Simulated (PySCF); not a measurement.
Gas-phase reaction: 2 HBNH + 2 H → 2 BH3 + N2

Method: PySCF energies plus ideal-gas RRHO corrections (1 bar). † marks an energy on the PBE0/def2-TZVP geometry and frequencies; other levels use their own. CCSD(T) freezes the core. 6-31G* has spherical d functions here. Open shells (unrestricted): H (multiplicity 2); the rest are closed-shell singlets. B3LYP is the form with VWN-RPA correlation. HBNH: computed as isolated molecules; such fragments, hydroxides, amides, oligomers or adducts are transient or little studied in the gas. CCSD(T) isn't extrapolated to the basis-set limit; its ΔH°(298 K) is -325.2 kJ in def2-SVP and -345.4 kJ in def2-TZVPP. The harmonic model lacks anharmonicity and excited electronic states, which grow with temperature; levels with a mode under 35 cm⁻¹ are left out.

```
level                ΔE electronic, kJ  ΔH°(298 K), kJ  ΔS°(298 K), J/K  ΔG°(800 K), kJ
-------------------  -----------------  --------------  ---------------  --------------
B3LYP/6-31G*                      -382            -366              -81            -291
BLYP/def2-TZVP†                   -329            -314              -81            -239
CCSD(T)/def2-SVP†                 -340            -325              -81            -250
CCSD(T)/def2-TZVPP†               -360            -345              -81            -270
HF/6-31G*                         -376            -362              -76            -291
HF/def2-TZVP†                     -350            -335              -81            -260
PBE/def2-TZVP†                    -295            -280              -81            -205
ωB97M-V/def2-TZVP†                -340            -325              -81            -250
```
ΔH° is lowest at B3LYP/6-31G* and highest at PBE/def2-TZVP†. No reference value is set beside these.
